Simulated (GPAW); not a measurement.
Worked example: self-consistent single point of CdGeAs2 (I-42d, 8 atoms in the cell) in GPAW.

Level of theory: PBE, GPAW PAW datasets PBE (gpaw-data 1.0.1) (plane waves; GPAW).

The change in words: lattice scaled by 1.03. Reference geometry:
```xyz
8
Lattice="-2.9590 2.9590 5.6077 2.9590 -2.9590 5.6077 2.9590 2.9590 -5.6077" Properties=species:S:1:pos:R:3 pbc="T T T"
Cd     2.9590     0.0000     2.8038
Cd     0.0000     0.0000     5.6077
Ge     0.0000     0.0000     0.0000
Ge     0.0000     2.9590     2.8038
As     1.3092     4.4385     1.4019
As     1.4795     1.6498     4.2057
As     1.6498    -1.4795     7.0096
As     1.4795     1.3092    -1.4019
```

Reference input (self-consistent single point, DFT PBE, plane waves, GPAW PAW datasets PBE (gpaw-data 1.0.1)): mode = pw; ecut = 600 eV; xc = PBE; kpts = 5 5 5; mesh shift (steps) = 0 0 0; occupations.name = marzari-vanderbilt; occupations.width = 0.1 eV; nbands = -16; convergence.forces = 0.001 eV/Å; symmetry.symmorphic = false; symmetry.tolerance = 0.0005; maxiter = 100. This run's input differs from it in these lines:

```diff
@@ -5,5 +5,5 @@
 atoms = Atoms(['Cd', 'Cd', 'Ge', 'Ge', 'As', 'As', 'As', 'As'],
-              cell=[[-2.958986, 2.958986, 5.607652],
-                    [2.958986, -2.958986, 5.607652],
-                    [2.958986, 2.958986, -5.607652]],
+              cell=[[-3.047756, 3.047756, 5.775882],
+                    [3.047756, -3.047756, 5.775882],
+                    [3.047756, 3.047756, -5.775882]],
               scaled_positions=[[0.250000, 0.750000, 0.500000],
```

The program printed (abridged):

```
     iter     time        total  log10-change:
                         energy   eigst   dens  force
iter:   1 --:--:--   -31.047164
iter:   2 --:--:--   -30.904921   -2.32  -1.10
iter:   3 --:--:--   -30.517580   -1.35  -1.12
iter:   4 --:--:--   -30.447118   -3.54  -1.53
iter:   5 --:--:--   -30.434767   -2.05  -1.56
iter:   6 --:--:--   -30.367610   -3.07  -2.11
iter:   7 --:--:--   -30.360712   -3.60  -2.24
iter:   8 --:--:--   -30.360823c  -5.20  -2.69
iter:   9 --:--:--   -30.360657c  -4.25  -2.77
iter:  10 --:--:--   -30.360483c  -5.68  -3.17
iter:  11 --:--:--   -30.360419c  -5.89  -3.51
iter:  12 --:--:--   -30.360413c  -5.70  -3.61
iter:  13 --:--:--   -30.360417c  -6.77  -3.84
iter:  14 --:--:--   -30.360414c  -8.01c -3.90
iter:  15 --:--:--   -30.360413c  -7.75c -4.06c
iter:  16 --:--:--   -30.360411c  -8.38c -4.10c -3.16c
Converged after 16 iterations.

Dipole moment: (1.965447, -1.965447, 0.000000) |e|*Ang

Energy contributions relative to reference atoms: (reference = -664553.406778)

Kinetic:        +58.272938
Potential:      -55.170908
External:        +0.000000
XC:             -33.637839
Entropy (-ST):   +0.002053
Local:           +0.173345
SIC:             +0.000000
--------------------------
Free energy:    -30.360411
Extrapolated:   -30.360411

Showing only first 2 kpts
 Kpt  Band  Eigenvalues  Occupancy
  0    24      4.12140    1.84440
  0    25      4.12141    1.84438
  0    26      4.33178    0.01495
  0    27      5.69544    0.00000

  1    24      3.59574    2.00000
  1    25      3.98865    2.06943
  1    26      5.37822    0.00000
  1    27      5.95302    0.00000

Fermi level: 4.19637

Gap: 0.210 eV
Transition (v -> c):
   [... lines left out ...]
  2 Ge    0.00000    0.00000    0.00000
  3 Ge    0.00000    0.00000    0.00000
  4 As    0.12969    0.00000    0.00000
  5 As    0.00000   -0.12969    0.00000
  6 As   -0.12969   -0.00000    0.00000
  7 As   -0.00000    0.12969   -0.00000

Stress tensor:
     0.006876     0.000000    -0.000000
     0.000000     0.006876     0.000000
    -0.000000     0.000000     0.006345
Stress (GPa, Voigt): [ 1.1016  1.1016  1.0165  0.     -0.      0.    ]
```

The run converged in 16 iterations. GPAW prints stress with tension positive. Against the reference run the free energy falls by 19.4 meV/atom, the pressure goes from 4.20 to -1.07 GPa and the largest force goes from 0.234 to 0.130 eV/Å. The full log also holds: “site-packages/gpaw/utilities/gpts.py:44: UserWarning: Initial realspace grid (48,48,42) inconsistent with symmetries.”. The full log also holds: “site-packages/gpaw/utilities/gpts.py:71: UserWarning: Using symmetrized grid: (48,48,48).”.

The starting cell comes from a database of computed structures (which also holds hypothetical and non-ambient phases and stackings), without a prior relaxation at this level. Its lattice was rescaled by a random factor within 2.5 % of one. For this run, on top of that: lattice scaled by 1.03. The run gives no clean gap (levels at the Fermi energy touch, overlap or are partly filled at this smearing), which alone does not show that the compound is a metal. The log's line on a gap gives a spacing of levels on this mesh, which the program prints for metals too.

Cost on one core of a shared machine: roughly 2 min.
